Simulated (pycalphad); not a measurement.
An equivalent pycalphad script:

```python
from pycalphad import Database, equilibrium, calculate, variables as v
import numpy as np
db = Database('COST507.tdb')
comps = ['AL', 'W', 'VA']
phases = ['AL12W', 'AL2W', 'AL4W', 'AL5W', 'AL77W23', 'AL7W3', 'BCC_A2', 'FCC_A1', 'LIQUID']
eq = equilibrium(db, comps, phases, {v.X('W'): 0.498, v.T: np.arange(1850, 499, -40), v.P: 101325, v.N: 1}, output=['HM', 'SM'])
```

CALPHAD calculation (pycalphad, COST 507 light-alloy database (1999)), 1 atm. The database dates from 1999; later assessments differ in places, in temperatures and in the compounds included. Amounts are mole fractions of atoms.

Results at three of the temperatures:

```
T = 1410.00 K, P = 101325 Pa, N = 1 mol of atoms
G = -77630 J/mol, H = 24827 J/mol, S = 72.66 J/(mol K)  (SER reference)
chemical potentials (J/mol): Al -80514, W -74723
phase             fraction      x(Al)       x(W)
AL4W                0.5540     0.8000     0.2000
BCC_A2              0.4460     0.1319     0.8681
```

```
T = 1210.00 K, P = 101325 Pa, N = 1 mol of atoms
G = -63556 J/mol, H = 18690 J/mol, S = 67.97 J/(mol K)  (SER reference)
chemical potentials (J/mol): Al -66894, W -60191
phase             fraction      x(Al)       x(W)
AL4W                0.5721     0.8000     0.2000
BCC_A2              0.4279     0.1036     0.8964
```

```
T = 570.00 K, P = 101325 Pa, N = 1 mol of atoms
G = -26375 J/mol, H = -166 J/mol, S = 45.98 J/(mol K)  (SER reference)
chemical potentials (J/mol): Al -31570, W -21138
phase             fraction      x(Al)       x(W)
AL4W                0.6128     0.8000     0.2000
BCC_A2              0.3872     0.0303     0.9697
```

Changes of the phase set, refined by bisection:

```json
[
 {"T (°C)": "1329.5", "phases above": "AL2W + BCC_A2", "phases below": "AL7W3 + BCC_A2"},
 {"T (°C)": "1306.9", "phases above": "AL7W3 + BCC_A2", "phases below": "AL77W23 + BCC_A2"},
 {"T (°C)": "1297.9", "phases above": "AL77W23 + BCC_A2", "phases below": "AL4W + BCC_A2"}
]
```

Database names, with the compositions (at.%) that they take in these runs: AL2W: Al 67 W 33; AL4W: Al 80 W 20. BCC_A2 is bcc.
